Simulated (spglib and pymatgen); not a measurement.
A powder of Sc7CoCl12 is trigonal.

Simulated powder pattern, Ag Kα, λ = 0.560885 Å (kinematic, ideal powder, no thermal factors, no anomalous dispersion; the 18 strongest lines at most, above 1 %, up to 2θ = 30°):

```csv
2θ (°),I/Imax (%)
4.46,19
4.86,42
6.60,3.9
8.20,4.9
8.94,5.7
10.18,3.5
10.70,9.6
12.29,100
14.09,6.7
15.69,3.9
17.24,35
17.58,33
20.95,5.0
21.50,16
24.72,10
27.48,12
27.91,13
29.90,3.7
```

Problem. What lattice and cell parameters give these lines?

Solution. Centring R, a = 13.2346 Å, b = 13.2346 Å, c = 9.2545 Å, α = 90.00°, β = 90.00°, γ = 120.00°. Lines: 4.46° (1 0 -1 1), 4.86° (1 1 -2 0), 6.60° (0 2 -2 1), 8.20° (2 1 -3 1)+(3 -1 -2 1), 8.94° (2 0 -2 2), 10.18° (1 2 -3 2)+(3 -2 -1 2), 10.70° (4 -3 -1 1)+(1 3 -4 1), 12.29° (3 1 -4 2)+(4 -1 -3 2), 14.09° (2 3 -5 2)+(5 -3 -2 2), 15.69° (5 0 -5 2), 17.24° (4 -3 -1 4)+(1 3 -4 4), 17.58° (2 5 -7 0), 20.95° (0006), 21.50° (8 -6 -2 2)+(2 6 -8 2), 24.72° (6 2 -8 4)+(8 -2 -6 4), 27.48° (7 -2 -5 6)+(2 5 -7 6), 27.91° (10 -1 -9 2)+(5 6 -11 2), 29.90° (3 1 -4 8)+(4 -1 -3 8). The structure behind the pattern has space group R-3, hexagonal axes (No. 148); the lines alone need not fix it.

Coordinates from mp-1189852 of the Materials Project (computed, not measured). (spglib and pymatgen; tolerance 0.01 Å.)
